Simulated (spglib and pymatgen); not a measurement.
Total pair distribution g(r) of the ideal crystal, all pairs weighted alike, broadened by a Gaussian of σ = 0.08 Å:

| r (Å) | g(r) |
|---|---|
| 2.7 | 0.00 |
| 2.8 | 0.04 |
| 2.9 | 0.79 |
| 3.0 | 3.64 |
| 3.1 | 3.74 |
| 3.2 | 0.87 |
| 3.3 | 0.06 |
| 3.4 | 0.35 |
| 3.5 | 1.99 |
| 3.6 | 4.09 |
| 3.7 | 3.64 |
| 3.8 | 1.29 |
| 3.9 | 0.13 |
| 4.0 | 0.13 |
| 4.1 | 0.91 |
| 4.2 | 1.47 |
| 4.3 | 0.57 |
| 4.4 | 0.33 |
| 4.5 | 0.51 |
| 4.6 | 0.24 |
| 4.7 | 0.21 |
| 4.8 | 0.91 |
| 4.9 | 1.43 |
| 5.0 | 1.59 |
| 5.1 | 1.74 |
| 5.2 | 0.99 |
| 5.3 | 0.70 |
| 5.4 | 0.43 |
| 5.5 | 0.07 |
| 5.6 | 0.04 |
| 5.7 | 0.22 |
| 5.8 | 0.45 |
| 5.9 | 1.43 |
| 6.0 | 2.63 |

Question: Which structure gives this pair distribution?
A) Ba2ZnBi2, Ibam (No. 72), a = 7.3774 Å, b = 14.5178 Å, c = 7.1766 Å, α = β = γ = 90.00°
B) Li7BiO6, P1 (No. 1), a = 5.4346 Å, b = 5.4840 Å, c = 5.9512 Å, α = 63.53°, β = 64.43°, γ = 60.86°
C) Ba3(LiSn2)4, C2/m (No. 12), a = 18.7240 Å, b = 6.7343 Å, c = 6.8833 Å, α = γ = 90.00°, β = 98.29°
D) Ba3(LiBi)4, Immm (No. 71), a = 5.1353 Å, b = 7.8519 Å, c = 16.8700 Å, α = β = γ = 90.00°

Answer: D, Ba3(LiBi)4, Immm (No. 71), a = 5.1353 Å, b = 7.8519 Å, c = 16.8700 Å, α = β = γ = 90.00°

Other candidates: Li7BiO6, DFT-relaxed, Materials Project mp-38487; Ba3(LiSn2)4, DFT-relaxed, Materials Project mp-30254; Ba2ZnBi2, DFT-relaxed, Materials Project mp-1079130.

Structure: Materials Project mp-1095231, relaxed with DFT. (spglib and pymatgen; tolerance 0.01 Å.)
